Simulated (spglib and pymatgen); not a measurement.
Film: CeFeSi2, Cmcm (No. 63), a = 4.0734 Å, b = 16.4961 Å, c = 4.0128 Å, α = β = γ = 90.00°.

Substrate: SrTiO3, Pm-3m (No. 221), a = b = c = 3.9127 Å, α = β = γ = 90.00°; face (110).

Task: Find a small coincidence cell for low-index faces of CeFeSi2 on SrTiO3 (110), and its misfit.

Result: This is not unique; one that fits is lattice matching after Zur and McGill, cells up to 250 Å², about 3 % in length and 1 % in angle, strain as put on the film; geometry alone, chemistry at the interface ignored.

```csv
film face,film meshes,substrate meshes,area (Å²),side 1 (Å),side 2 (Å),angle (°),strain 1 (%),strain 2 (%)
(100),1,3,65.0,3.91,16.60,90.0,-2.5,+0.6
(010),4,3,65.0,3.91,16.60,90.0,-2.5,+1.9
(001),6,9,194.9,12.98,16.13,68.6,-1.0,-2.1
(110),2,3,65.0,3.91,16.60,90.0,-2.5,-2.3
```

SrTiO3: Coordinates from mp-5229 of the Materials Project (computed, not measured).

Structure: Materials Project mp-1025450, relaxed with DFT. Worked out with spglib and pymatgen to 0.01 Å.
